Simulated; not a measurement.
Band structure of a sheet of SnSe₂ (3 atoms in the cell).

```
SnSe2
1.0
    3.81246     0.00000     0.00000
   -1.90623     3.30169     0.00000
    0.00000     0.00000    17.09974
Sn Se
1 2
Cartesian
  0.02159  -0.04333   8.57401
 -0.00744   2.22976  10.01696
  1.89208   1.11526   7.05863
```

Computed with PBE (plane waves, PAW).

Settings: kpoints.mp_grid.grid = 5 5 1; hamiltonian.xc = pbe; hamiltonian.pseudopotentials = {kind: paw} (the program's default PAW files); scf.occupations.method = gaussian; scf.occupations.width = 0.0073 Ry; kpoints.band_path.path = [[0.0, 0.0, 0.0], [0.5, 0.0, 0.0], [0.33333333, 0.33333333, 0.0], [0.0, 0.0, 0.0]]; kpoints.band_path.npoints = 8.

The starting cell was generated: these elements placed on a structure prototype, without a prior relaxation; it need not be a known phase or ordering of this composition. Its atoms were displaced at random.

### Question
Predict the gap along the standard path and the places of the band edges.

### Answer
The gap along the path is 1.07 eV, from a point between Γ and M to M; the smallest direct gap on it is 1.33 eV.

Levels in eV from the top of the valence band on the path, bands 20 to 27:
| point | 20 | 21 | 22 | 23 | 24 | 25 | 26 | 27 |
|---|---|---|---|---|---|---|---|---|
| Γ | -0.78 | -0.62 | -0.20 | -0.07 | 1.78 | 3.05 | 4.66 | 4.73 |
| M | -2.57 | -2.17 | -0.49 | -0.27 | 1.07 | 4.31 | 5.86 | 6.13 |
| K | -3.73 | -3.34 | -0.65 | -0.60 | 2.44 | 5.92 | 6.02 | 7.17 |

Keys are those of the program.
